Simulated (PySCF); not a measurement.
Gas-phase reaction: 3 Ge3H8 + GeCl4 ⇌ 4 GeH3Cl + 6 GeH2

Computed with PySCF and rigid-rotor harmonic-oscillator thermochemistry at 1 bar. † marks an energy on the PBE0/def2-TZVP geometry and frequencies; other levels use their own. MP2 freezes the core. 6-31G* has spherical d functions here. All species are closed-shell singlets. B3LYP is the form with VWN-RPA correlation. Ge: all electrons, no relativistic terms. GeH2: computed as isolated molecules; such fragments, hydroxides, amides, oligomers or adducts are transient or little studied in the gas. MP2 isn't extrapolated to the basis-set limit; its ΔH°(298 K) is 1219.0 kJ in def2-SVP and 1283.4 kJ in def2-TZVPP. The harmonic model lacks anharmonicity and excited electronic states, which grow with temperature; levels with a mode under 35 cm⁻¹ are left out. Internal rotation in Ge3H8 is treated as a harmonic vibration of one conformer, which makes the entropy rough.

ΔH° and ΔS° at 298 K: B3LYP/6-31G* 980 kJ, 862 J/K; HF/6-31G* 927 kJ, 883 J/K; HF/def2-TZVP† 928 kJ, 869 J/K; MP2/def2-SVP† 1219 kJ, 869 J/K.

### Question
With the heat capacities included, give log10 K (1 bar) at 800, 1000, 1600, 2000, 2500 K from B3LYP/6-31G*, HF/6-31G*, HF/def2-TZVP†, MP2/def2-SVP†.

### Answer
```csv
T (K),B3LYP/6-31G*,HF/6-31G*,HF/def2-TZVP†,MP2/def2-SVP†
800,-20.2,-15.5,-16.4,-35.4
1000,-8.0,-4.0,-4.9,-20.1
1600,9.7,12.7,11.8,2.3
2000,15.3,17.9,17.0,9.4
2500,19.5,21.9,21.0,14.9
```
